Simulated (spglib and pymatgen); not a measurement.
# Rb$_{2}$ScAgBr$_{6}$: a form to analyse

Space group Fm-3m (No. 225); a = b = c = 11.0693 Å, α = β = γ = 90.00°

| atom | site | symmetry | x | y | z |
|---|---|---|---|---|---|
| Rb | 8c | -43m | 0.2500 | 0.2500 | 0.2500 |
| Sc | 4a | m-3m | 0.0000 | 0.0000 | 0.0000 |
| Ag | 4b | m-3m | 0.5000 | 0.5000 | 0.5000 |
| Br | 24e | 4m.m | 0.0000 | 0.0000 | 0.2409 |

Task: With the formal charges Rb +1, Sc +3, Ag +1, Br -1, give the electrostatic site potentials and the Ewald energy per formula unit.

Result: Ewald energy -70.74 eV per Rb2ScAgBr6 (-6826 kJ/mol). Potentials: Rb (8c) -7.00 V, Sc (4a) -21.57 V, Ag (4b) -10.72 V, Br (24e) 8.68 V (zero of potential: the cell average). This is the point-charge term alone, without repulsion, polarisation or covalency.

Structure: Materials Project mp-1111726, relaxed with DFT. Analysis: spglib and pymatgen, 0.01 Å.
